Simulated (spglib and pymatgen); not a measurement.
TmZnSn₂: tetragonal, a = 4.3407 Å, b = 4.3407 Å, c = 9.7921 Å, α = 90.00°, β = 90.00°, γ = 90.00°.

Task: Compute d for (3 2 -1) and (113) and their interplanar angle.

Result: d(3 2 -1) = 1.195 Å, d(113) = 2.236 Å, angle between normals 51.3°; both lie in the zone [7 -10 1].

Task: Give the spacings of the planes (323) and (301) and the angle between them.

Result: d(323) = 1.130 Å, d(301) = 1.431 Å, angle between normals 34.6°; both lie in the zone [1 3 -3].

Task: Compute d for (1 -1 2) and (-1 1 2) and their interplanar angle.

Result: d(1 -1 2) = 2.601 Å, d(-1 1 2) = 2.601 Å, angle between normals 115.8°; both lie in the zone [-1 -1 0].

Coordinates from mp-1080619 of the Materials Project (computed, not measured). Worked out with spglib and pymatgen to 0.01 Å.
